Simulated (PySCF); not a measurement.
Gas-phase reaction: 3 C4H10 (isobutane) ⇌ 6 CH3 + 2 C3H6 (cyclic)

Method: PySCF energies (xtb for GFN2) plus ideal-gas RRHO corrections (1 bar). The comparison is the NASA 1993 polynomial table, which mixes measured and estimated data. † marks an energy on the PBE0/def2-TZVP geometry and frequencies; other levels use their own. Open shells (unrestricted): CH3 (multiplicity 2); the rest are closed-shell singlets. GFN2 has no spin-polarisation term.

Levels: a) r2SCAN/def2-TZVP†; b) ωB97M-V/def2-TZVP†; c) LDA/def2-TZVP†; d) PBE/def2-TZVP†; e) GFN2-xTB.

Task: Order the levels by the distance of their ΔH°(298 K) from the table for this reaction, closest first.

Result: b (+0 kJ), d (-49 kJ), a (-123 kJ), c (+263 kJ), e (+407 kJ)

The table gives 1393 kJ. The order holds for this reaction alone, and for the 1993 entries, some of which have been revised since.
